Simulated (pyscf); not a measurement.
H₃Sn–SnH₃ (SMILES [SnH3][SnH3]) + HBr (SMILES Br) → Br–SnH₂–SnH₃ (SMILES [Br][SnH2][SnH3]) + H₂ (SMILES [H][H]), a four-centre exchange (singlet surface; H–Sn, Br–H broken, Br–Sn, H–H formed). Structures and frequencies: ωB97X-D3(BJ)/def2-SVP in PySCF. Energies in eV from the separated reactants.

Small-basis levels: PySCF, no dispersion term, spherical d functions. AM1 to PM7: differences of heats of formation from MOPAC, which are fitted to 298 K values and so differ in kind from electronic energies by zero-point and thermal terms. GFN2-xTB: tblite. 

```json
[
 {"level": "MP2/6-31G*+LANL2DZ", "barrier": "1.63", "reaction energy": "-1.07"},
 {"level": "B3LYP/LANL2DZ", "barrier": "1.19", "reaction energy": "-0.93"},
 {"level": "B3LYP/6-31G*+LANL2DZ", "barrier": "1.20", "reaction energy": "-0.99"},
 {"level": "M06-2X/6-31G*+LANL2DZ", "barrier": "1.04", "reaction energy": "-1.20"},
 {"level": "B3LYP/6-311+G**+LANL2DZ", "barrier": "1.31", "reaction energy": "-0.63"},
 {"level": "PBE/def2-SVP", "barrier": "0.94", "reaction energy": "-0.77"},
 {"level": "B3LYP/def2-SVP", "barrier": "1.23", "reaction energy": "-0.75"},
 {"level": "GFN2-xTB", "barrier": "1.30", "reaction energy": "-0.87"},
 {"level": "PM6", "barrier": "0.70", "reaction energy": "-1.85"},
 {"level": "ωB97M-D3(BJ)/def2-TZVP", "barrier": "1.24", "reaction energy": "-0.85"}
]
```

Against the last row the barrier runs from -0.54 (PM6) to +0.39 eV (MP2/6-31G*+LANL2DZ). ωB97M-D3(BJ)/def2-TZVP has limits of its own. This is the saddle that the search found; another between the same sides may lie lower. In the def2 sets elements up to Kr have no core potential. In the def2 sets elements past Kr carry core potentials, without spin-orbit coupling.
